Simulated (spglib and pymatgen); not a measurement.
```
CELL_PARAMETERS angstrom
      6.28809     0.00000     0.00000
      0.00000     5.35859     0.00000
      0.00000     0.00000     4.90448
ATOMIC_POSITIONS crystal
  Li 0.50000 0.15758 0.48820
  Li 0.00000 0.84242 0.98820
  Li 0.74652 0.33463 0.99057
  Li 0.75348 0.66537 0.49057
  Li 0.25348 0.33463 0.99057
  Li 0.24652 0.66537 0.49057
  Cr 0.50000 0.82997 0.99867
  Cr 0.00000 0.17003 0.49867
  O  0.50000 0.13215 0.88848
  O  0.00000 0.86785 0.38848
  O  0.50000 0.81713 0.34609
  O  0.00000 0.18287 0.84609
  O  0.72706 0.68657 0.89110
  O  0.77294 0.31343 0.39110
  O  0.27294 0.68657 0.89110
  O  0.22706 0.31343 0.39110
```

Problem. Write the same structure as an XYZ file.

Solution. 
```xyz
16
Lattice="6.2881 0.0000 0.0000 0.0000 5.3586 0.0000 0.0000 0.0000 4.9045" Properties=species:S:1:pos:R:3 pbc="T T T"
Li     3.1440     0.8444     2.3944
Li     0.0000     4.5142     4.8466
Li     4.6942     1.7931     4.8582
Li     4.7380     3.5654     2.4060
Li     1.5939     1.7931     4.8582
Li     1.5501     3.5654     2.4060
Cr     3.1440     4.4475     4.8980
Cr     0.0000     0.9111     2.4457
O      3.1440     0.7081     4.3575
O      0.0000     4.6505     1.9053
O      3.1440     4.3787     1.6974
O      0.0000     0.9799     4.1496
O      4.5718     3.6790     4.3704
O      4.8603     1.6795     1.9181
O      1.7163     3.6790     4.3704
O      1.4278     1.6795     1.9181
```

The structure is the DFT-relaxed one (GGA, GGA+U or r2SCAN) of Materials Project entry mp-770632. Analysis: spglib and pymatgen, 0.01 Å.
